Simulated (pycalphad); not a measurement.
Computed with pycalphad from the COST 507 light-alloy database (1999), at 1 atm. The data set is of 1999 and partly superseded. Phase fractions are per mole of atoms.

Task: Give the equilibrium state of Zn-14.7Sn (at.%) at 360 K.

Result: HCP_ZN, fraction 0.853, with <0.01 Sn at.%; BCT_A5, fraction 0.147, with 99.73 Sn at.%.

Task: Give the equilibrium state of Zn-14.7Sn (at.%) at 490 K.

Result: 
```
T = 490.00 K, P = 101325 Pa, N = 1 mol of atoms
G = -22502 J/mol, H = 6652 J/mol, S = 59.50 J/(mol K)  (SER reference)
chemical potentials (J/mol): Zn -21737, Sn -26937
phase             fraction      x(Zn)      x(Sn)
HCP_ZN              0.8243     0.9994   0.000618
LIQUID              0.1757     0.1664     0.8336
```

HCP_ZN is hcp (Zn); BCT_A5 is bct (Sn).
